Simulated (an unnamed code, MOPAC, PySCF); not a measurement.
Bond stretch in SMILES N[SiH3] (H5NSi). The N2–H7 bond (N2 also carries H, Si; H7 carries nothing else) is stretched with both fragments frozen at the PBE0/def2-TZVP optimised geometry.

Levels: RKS-B3LYP/6-31G* = restricted B3LYP/6-31G*, spherical d (PySCF); PM3, restricted, heats of formation (MOPAC); UKS-BP86/6-31G* = PySCF with unrestricted BP86/6-31G*, spherical d; MRCISD+Q = FIC MRCISD+Q on CASSCF(2,2)/cc-pVTZ, frozen core in the unnamed code.

Energies relative to the lowest point of each curve near equilibrium, in kcal/mol; the last columns give the difference from MRCISD+Q:

```
R / Å  RKS-B3LYP/6-31G*    PM3  UKS-BP86/6-31G*  MRCISD+Q  RKS-B3LYP/6-31G* − MRCISD+Q  PM3 − MRCISD+Q  UKS-BP86/6-31G* − MRCISD+Q
-----  ----------------  -----  ---------------  --------  ---------------------------  --------------  --------------------------
0.80               38.9   25.2             40.6      36.5                          2.3           -11.3                         4.1
0.86               17.3   11.2             18.5      15.9                          1.4            -4.7                         2.6
0.92                5.5    3.1              6.2       4.8                          0.7            -1.7                         1.4
0.95                2.4    1.0              2.8       1.9                          0.4            -0.9                         0.9
0.98                0.6    0.0              0.8       0.4                          0.2            -0.3                         0.5
1.01                0.0    0.0              0.0       0.0                          0.0             0.0                         0.0
1.04                0.4    0.8              0.1       0.6                         -0.2             0.2                        -0.4
1.07                1.5    2.3              1.0       1.9                         -0.4             0.4                        -0.8
1.11                4.0    5.1              3.2       4.6                         -0.6             0.5                        -1.4
1.18               10.4   11.8              9.1      11.3                         -1.0             0.4                        -2.3
1.25               18.3   19.6             16.5      19.6                         -1.3             0.0                        -3.1
1.37               33.6   33.5             30.9      35.4                         -1.8            -1.9                        -4.5
1.51               51.9   49.6             48.3      53.9                         -2.0            -4.3                        -5.6
1.65               69.2   66.5             64.6      70.7                         -1.5            -4.1                        -6.1
1.84               90.0   91.8             84.0      89.3                          0.7             2.6                        -5.2
2.03              107.4  115.6             98.8     102.3                          5.0            13.2                        -3.5
2.23              122.2  135.1            107.1     110.4                         11.8            24.7                        -3.2
2.50              137.1  154.0            112.0     114.6                         22.4            39.4                        -2.6
2.66              143.7  162.4            113.4     115.5                         28.2            46.9                        -2.1
3.05              154.7  176.6            114.8     116.1                         38.5            60.5                        -1.4
3.51              162.0  186.4            115.3     116.3                         45.7            70.1                        -1.0
```

RKS-B3LYP/6-31G* is furthest from MRCISD+Q at 3.51 (45.7 kcal/mol, above); its mean absolute difference over the points is 7.9 kcal/mol.

PM3 is furthest from MRCISD+Q at 3.51 (70.1 kcal/mol, above); its mean absolute difference over the points is 13.7 kcal/mol.

UKS-BP86/6-31G* is furthest from MRCISD+Q at 1.65 (-6.1 kcal/mol, below); its mean absolute difference over the points is 2.5 kcal/mol.

The restricted form behind RKS-B3LYP/6-31G*, PM3 keeps the bonding electrons paired and can't separate into open-shell fragments. The unrestricted determinant behind UKS-BP86/6-31G* is spin-contaminated at 2.03 to 3.51 Å (<S²> up to 1.0, against 0.00 for a pure singlet).
